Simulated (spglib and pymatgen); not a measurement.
Simulated powder pattern, Cu Kα1, λ = 1.54056 Å (kinematic, ideal powder, no thermal factors, no anomalous dispersion; the 14 strongest lines at most, above 1 %, up to 2θ = 90°):

```tsv
2θ (°)	I/Imax (%)
15.19	12
18.23	18
23.50	7.9
28.10	100
30.65	13
33.47	18
46.01	31
48.06	13
52.93	16
56.60	26
58.09	11
74.01	6.8
74.27	12
88.22	7.2
```

Question: To which candidate does the pattern belong?
A) Na3Mo(OF)3, R3, hexagonal axes (No. 146), a = b = 5.5669 Å, c = 14.5062 Å, α = β = 90.00°, γ = 120.00°
B) NaEr(MoO4)2, I-4 (No. 82), a = b = 5.2280 Å, c = 11.3513 Å, α = β = γ = 90.00°
C) NaNdTiO4, P4/nmm, origin choice 1 (No. 129), a = b = 3.7592 Å, c = 13.0986 Å, α = β = γ = 90.00°
D) NaNd(MoO4)2, I-4 (No. 82), a = b = 5.3498 Å, c = 11.6590 Å, α = β = γ = 90.00°

Answer: D, NaNd(MoO4)2, I-4 (No. 82), a = b = 5.3498 Å, c = 11.6590 Å, α = β = γ = 90.00°

Other candidates: NaNdTiO4, DFT-relaxed, Materials Project mp-20980; Na3Mo(OF)3, DFT-relaxed, Materials Project mp-18753; NaEr(MoO4)2, DFT-relaxed, Materials Project mp-1221047.

Structure: Materials Project mp-1220980, relaxed with DFT. Worked out with spglib and pymatgen to 0.01 Å.
